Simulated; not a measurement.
Unnamed-code run on AuCl (P4_2/mmc, 4 atoms in the cell): self-consistent single point.

Method of the run: PBE (plane waves, PAW; the unnamed code).

```
AuCl
1.0
    3.34745     0.00000     0.00000
    0.00000     3.34745     0.00000
    0.00000     0.00000     5.89421
Au Cl
2 2
Direct
  0.00000   0.50000   0.00000
  0.50000   0.00000   0.50000
  0.00000   0.00000   0.25000
  0.00000   0.00000   0.75000
```

Reference input (self-consistent single point, DFT, PBE, plane waves, default PAW files): basis.ecutwfc = 420 eV; kpoints.mp_grid.grid = 8 8 5; hamiltonian.xc = pbe; hamiltonian.pseudopotentials = {kind: paw} (the program's default PAW files); scf.occupations.method = fermi_dirac; scf.occupations.width = 0.136 eV. This run's input differs from it in these lines:

Input for the unnamed code:
```diff
@@ -18,3 +18,3 @@
 scf:
-  occupations: { method: fermi_dirac, width: 0.136 }
+  occupations: { method: fermi_dirac, width: 0.3 }
 output:
```

Output (repeated stretches shortened):

```
SCF iter   1: F=—  HF=-28451.743074 eV  |F-HF|=—  |Δ(HF+E_count)|=         —  Δρ=1.26e-2  dr2=6.86e-2  ethr=1.77e-3  ⟨swp⟩=5.6  Hψ=6331  notcnv=0
all-band conjugate gradients solve this SCF's bands
preconditioner: auto → LDOS
SCF iter   2: F=—  HF=-28451.735034 eV  |F-HF|=—  |Δ(HF+E_count)|=   8.04e-3  Δρ=7.62e-3  dr2=3.48e-2  ethr=1.32e-4  ⟨swp⟩=2.0  Hψ=2984  notcnv=0
   [... lines left out ...]
SCF iter   4: F=—  HF=-28451.724368 eV  |F-HF|=—  |Δ(HF+E_count)|=   4.40e-5  Δρ=2.14e-4  dr2=3.43e-5  ethr=1.64e-6  ⟨swp⟩=2.0  Hψ=2715  notcnv=0
SCF iter   5: F=—  HF=-28451.724363 eV  |F-HF|=—  |Δ(HF+E_count)|=   4.93e-6  Δρ=7.04e-5  dr2=4.44e-6  ethr=6.60e-8  ⟨swp⟩=2.2  Hψ=2196  notcnv=0
SCF iter   6: F=—  HF=-28451.724364 eV  |F-HF|=—  |Δ(HF+E_count)|=   3.26e-7  Δρ=1.66e-5  dr2=2.00e-7  ethr=8.53e-9  ⟨swp⟩=2.1  Hψ=2200  notcnv=0
SCF iter   7: F=-28451.724364 eV  HF=-28451.724364 eV  |F-HF|=3.09e-9  |Δ(HF+E_count)|=   8.87e-8  Δρ=3.49e-6  dr2=8.08e-9  ethr=1.92e-10  ⟨swp⟩=5.2  Hψ=6079  notcnv=0
SCF 1 converged in 7 iterations: F = -28451.724364 eV  dr2 = 8.08e-9
Free energy (F): -28451.724364 eV
Internal energy: -28451.385619 eV  (E = F + TS)
E sigma→0 (E₀):  -28451.554991 eV
Entropy (-TS):   -0.338745 eV (-84.686 meV/atom)
Fermi energy:    16.635103 eV
--- Forces (eV/Å), atoms counted from 1 ---
  atom   1  Au     0.00000000     0.00000000     0.00000000
   [... zero for the other atoms too ...]
--- Stress (GPa, compression-positive) ---
       55.162791       0.000000       0.000000
        0.000000      55.162791      -0.000000
        0.000000      -0.000000      86.675701
  P = ⅓ Tr σ = 65.6671 GPa (656.671 kbar)
  The stress holds the Pulay correction. Without it, at fixed plane waves, as pw.x and ABINIT print it: P = 65.6172 GPa
```

The run converged in 7 iterations. Against the reference run the free energy falls by 33.0 meV/atom and the pressure goes from 66.09 to 65.67 GPa.

The starting cell was generated: these elements placed on a structure prototype, without a prior relaxation; it need not be a known phase or ordering of this composition. Its lattice was rescaled by a random factor within 2.5 % of one. Spin-orbit coupling is off. With a pressure of about 66 GPa the cell is away from its equilibrium volume at this level. The unnamed code's pressure includes its estimate of the finite-basis (Pulay) stress. The run gives no clean gap (levels at the Fermi energy touch, overlap or are partly filled at this smearing), which alone does not show that the compound is a metal.
